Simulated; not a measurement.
Related cells compared by their band gap.

Cell A: TiBiNO2 (Pma2), 40 atoms in the cell, the relaxed perfect crystal repeated, atoms not moved again; this is a cell whose start was taken from, or built on, an entry of a structure database, and that this text hasn't matched to a measured one; spin state with PBE: run without spin, k-point mesh 3×3×3 on the run's own vectors.

Cell B: a cell of 40 sites of TiBiNO2 (Pma2) with composition Ti8Bi8N8O16, with 0 sites empty, 16 held by another element and 0 atoms off the sites; the host is a cell whose start was taken from, or built on, an entry of a structure database, and that this text hasn't matched to a measured one; spin state with PBE: run without spin, k-point mesh 3×3×3.
```xyz
40
Lattice="7.7060 0.0268 0.0000 0.0268 7.7060 0.0000 0.0000 0.0000 9.7690" Properties=species:S:1:pos:R:3 pbc="T T T"
Ti     1.9332     1.9332     2.9582
Bi     0.0000     0.0000     0.8281
O      0.0067     1.9265     2.3083
O      1.9265     0.0067     2.3083
N      1.9332     1.9332     4.7373
Ti     1.9332     1.9332     7.8427
Bi     0.0000     0.0000     5.7126
O      0.0067     1.9265     7.1928
O      1.9265     0.0067     7.1928
N      1.9332     1.9332     9.6218
Ti     1.9466     5.7862     2.9582
Bi     0.0134     3.8530     0.8281
O      0.0201     5.7795     2.3083
O      1.9399     3.8597     2.3083
N      1.9466     5.7862     4.7373
Ti     1.9466     5.7862     7.8427
Bi     0.0134     3.8530     5.7126
O      0.0201     5.7795     7.1928
O      1.9399     3.8597     7.1928
N      1.9466     5.7862     9.6218
Ti     5.7862     1.9466     2.9582
Bi     3.8530     0.0134     0.8281
O      3.8597     1.9399     2.3083
O      5.7795     0.0201     2.3083
N      5.7862     1.9466     4.7373
Ti     5.7862     1.9466     7.8427
Bi     3.8530     0.0134     5.7126
O      3.8597     1.9399     7.1928
O      5.7795     0.0201     7.1928
N      5.7862     1.9466     9.6218
Ti     5.7996     5.7996     2.9582
Bi     3.8664     3.8664     0.8281
O      3.8731     5.7929     2.3083
O      5.7929     3.8731     2.3083
N      5.7996     5.7996     4.7373
Ti     5.7996     5.7996     7.8427
Bi     3.8664     3.8664     5.7126
O      3.8731     5.7929     7.1928
O      5.7929     3.8731     7.1928
N      5.7996     5.7996     9.6218
```

Plane-wave PAW calculations with the program, its default PAW set, cutoff 500 eV. The structures are at rest with PBE, within the held lattices; other levels are single points on them. Neutral cells; Fermi-Dirac smearing of at most 0.05 eV in the solids, energies taken to zero width. The lattices are those relaxed with PBE, so at other levels the solids can be strained. Larger cells are relaxed from a start prepared with the learned potential CHGNet, on a coarser mesh till forces fall under 0.03 eV/Å, which some starts already meet. The structures are the rest points that the relaxations reached, not proven lowest. The runs are scalar-relativistic, without spin-orbit coupling. No correction for cell size. A dispersion term ran beside these levels; it doesn't touch the electrons. Gaps are highest filled to lowest empty Kohn-Sham level on the run's k-point mesh, states of defects and surfaces included; edges off the mesh make the true gap smaller, and under 0.08 eV counts as none; a gap is called direct where the least direct separation is within 0.02 eV of it.

Question: Give the band gap (eV) at the level r2SCAN, cell by cell.

Answer: 
```tsv
system	r2SCAN
A	1.97
B	1.17
```

With r2SCAN the value of A exceeds that of B by 0.8 eV.
